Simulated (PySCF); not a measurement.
Gas-phase reaction: 5 CH3SiH + CH4 ⇌ 3 vinylsilane + Si2H6

Computed with PySCF and rigid-rotor harmonic-oscillator thermochemistry at 1 bar. † marks an energy on the PBE0/def2-TZVP geometry and frequencies; other levels use their own. CCSD(T) freezes the core. 6-31G* has spherical d functions here. All species are closed-shell singlets. B3LYP is the form with VWN-RPA correlation. CH3SiH: computed as isolated molecules; such fragments, hydroxides, amides, oligomers or adducts are transient or little studied in the gas. CCSD(T) isn't extrapolated to the basis-set limit; its ΔH°(298 K) is -601.9 kJ in def2-SVP and -608.7 kJ in def2-TZVPP. The harmonic model lacks anharmonicity and excited electronic states, which grow with temperature; levels with a mode under 35 cm⁻¹ are left out. Internal rotation in CH3SiH, vinylsilane, Si2H6 is treated as a harmonic vibration of one conformer, which makes the entropy rough.

ΔH° and ΔS° at 298 K: B3LYP/6-31G* -573 kJ, -352 J/K; BLYP/def2-TZVP† -571 kJ, -359 J/K; CCSD(T)/def2-TZVPP† -609 kJ, -359 J/K; HF/6-31G* -586 kJ, -353 J/K.

Question: With the heat capacities included, give log10 K (1 bar) at 600, 800, 1000, 1200, 1400 K from B3LYP/6-31G*, BLYP/def2-TZVP†, CCSD(T)/def2-TZVPP†, HF/6-31G*.

Answer: 
```csv
T (K),B3LYP/6-31G*,BLYP/def2-TZVP†,CCSD(T)/def2-TZVPP†,HF/6-31G*
600,31.5,31.1,34.3,32.6
800,19.2,18.8,21.2,20.0
1000,12.0,11.5,13.5,12.5
1200,7.2,6.8,8.4,7.6
1400,3.9,3.4,4.8,4.2
```
